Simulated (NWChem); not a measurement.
```
             SMILES   formula       geometry optimised at
-  ----------------  --------  --------------------------
A    C[C](=O)[GeH3]   C2H6GeO               PBE0/def2-SVP
B    O[Si]1(O)C=CO1  C2H4O3Si  B3LYP/6-31G* (spherical d)
C   O1[SiH](C)OC1=O  C2H4O3Si  B3LYP/6-31G* (spherical d)
D  O=C1C[Si@H](O)O1  C2H4O3Si  B3LYP/6-31G* (spherical d)
```

Task: Rank by dipole moment, lowest first, as NWChem gives it at BLYP/def2-SVP. Flexible species stand in one conformer each, which need not be the lowest.

Result: B (1.36 D), A (2.13 D), D (3.31 D), C (5.08 D)
